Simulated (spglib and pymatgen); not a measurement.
**LaCeIn6 in P4/mmm**

Space group P4/mmm (No. 123); a = b = 4.754 Å, c = 9.434 Å, α = β = γ = 90.00°

```csv
atom,site,symmetry,x,y,z
La,1b,4/mmm,0.0000,0.0000,0.5000
Ce,1a,4/mmm,0.0000,0.0000,0.0000
In,1c,4/mmm,0.5000,0.5000,0.0000
In,1d,4/mmm,0.5000,0.5000,0.5000
In,4i,2mm.,0.0000,0.5000,0.2462
```

In the conventional cell, repeated periodically, the In atom at (0.0000, 0.5000, 0.2462) of the first cell is replaced by Sc; no atom relaxes.

Q: Give the symmetry of the changed crystal and its independent sites.

A: Orthorhombic, point group mm2 (order 4, from 16), Pearson symbol oP8. Sites in one of the equivalent settings:

Space group Pmm2 (No. 25); a = b = 4.7544 Å, c = 9.4337 Å, α = β = γ = 90.00°

| atom | site | symmetry | x | y | z |
|---|---|---|---|---|---|
| La | 1a | mm2 | 0.0000 | 0.0000 | 0.5000 |
| Ce | 1a | mm2 | 0.0000 | 0.0000 | 0.0000 |
| In | 1d | mm2 | 0.5000 | 0.5000 | 0.0000 |
| In | 1d | mm2 | 0.5000 | 0.5000 | 0.5000 |
| In | 1c | mm2 | 0.5000 | 0.0000 | 0.2462 |
| In | 1c | mm2 | 0.5000 | 0.0000 | 0.7538 |
| Sc | 1b | mm2 | 0.0000 | 0.5000 | 0.2462 |
| In | 1b | mm2 | 0.0000 | 0.5000 | 0.7538 |

The structure is the DFT-relaxed one (GGA, GGA+U or r2SCAN) of Materials Project entry mp-1223179. Analysis: spglib and pymatgen, 0.01 Å.
